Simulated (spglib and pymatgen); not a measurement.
Space group Fm-3m (No. 225); a = b = c = 12.0261 Å, α = β = γ = 90.00°

```csv
atom,site,symmetry,x,y,z
Cs,8c,-43m,0.2500,0.2500,0.2500
Na,4b,m-3m,0.5000,0.5000,0.5000
Sc,4a,m-3m,0.0000,0.0000,0.0000
I,24e,4m.m,0.0000,0.0000,0.2404
```

### Question
Expand the sites to the full conventional cell.

### Answer
40 atoms, in fractional coordinates:

| atom | x | y | z |
|---|---|---|---|
| Cs | 0.2500 | 0.2500 | 0.2500 |
| Cs | 0.2500 | 0.2500 | 0.7500 |
| Cs | 0.2500 | 0.7500 | 0.2500 |
| Cs | 0.2500 | 0.7500 | 0.7500 |
| Cs | 0.7500 | 0.2500 | 0.2500 |
| Cs | 0.7500 | 0.2500 | 0.7500 |
| Cs | 0.7500 | 0.7500 | 0.2500 |
| Cs | 0.7500 | 0.7500 | 0.7500 |
| Na | 0.0000 | 0.0000 | 0.5000 |
| Na | 0.0000 | 0.5000 | 0.0000 |
| Na | 0.5000 | 0.0000 | 0.0000 |
| Na | 0.5000 | 0.5000 | 0.5000 |
| Sc | 0.0000 | 0.0000 | 0.0000 |
| Sc | 0.0000 | 0.5000 | 0.5000 |
| Sc | 0.5000 | 0.0000 | 0.5000 |
| Sc | 0.5000 | 0.5000 | 0.0000 |
| I | 0.0000 | 0.0000 | 0.2404 |
| I | 0.0000 | 0.0000 | 0.7596 |
| I | 0.0000 | 0.2404 | 0.0000 |
| I | 0.0000 | 0.2596 | 0.5000 |
| I | 0.0000 | 0.5000 | 0.2596 |
| I | 0.0000 | 0.5000 | 0.7404 |
| I | 0.0000 | 0.7404 | 0.5000 |
| I | 0.0000 | 0.7596 | 0.0000 |
| I | 0.2404 | 0.0000 | 0.0000 |
| I | 0.2404 | 0.5000 | 0.5000 |
| I | 0.2596 | 0.0000 | 0.5000 |
| I | 0.2596 | 0.5000 | 0.0000 |
| I | 0.5000 | 0.0000 | 0.2596 |
| I | 0.5000 | 0.0000 | 0.7404 |
| I | 0.5000 | 0.2404 | 0.5000 |
| I | 0.5000 | 0.2596 | 0.0000 |
| I | 0.5000 | 0.5000 | 0.2404 |
| I | 0.5000 | 0.5000 | 0.7596 |
| I | 0.5000 | 0.7404 | 0.0000 |
| I | 0.5000 | 0.7596 | 0.5000 |
| I | 0.7404 | 0.0000 | 0.5000 |
| I | 0.7404 | 0.5000 | 0.0000 |
| I | 0.7596 | 0.0000 | 0.0000 |
| I | 0.7596 | 0.5000 | 0.5000 |

Coordinates from mp-1112141 of the Materials Project (computed, not measured). Worked out with spglib and pymatgen to 0.01 Å.
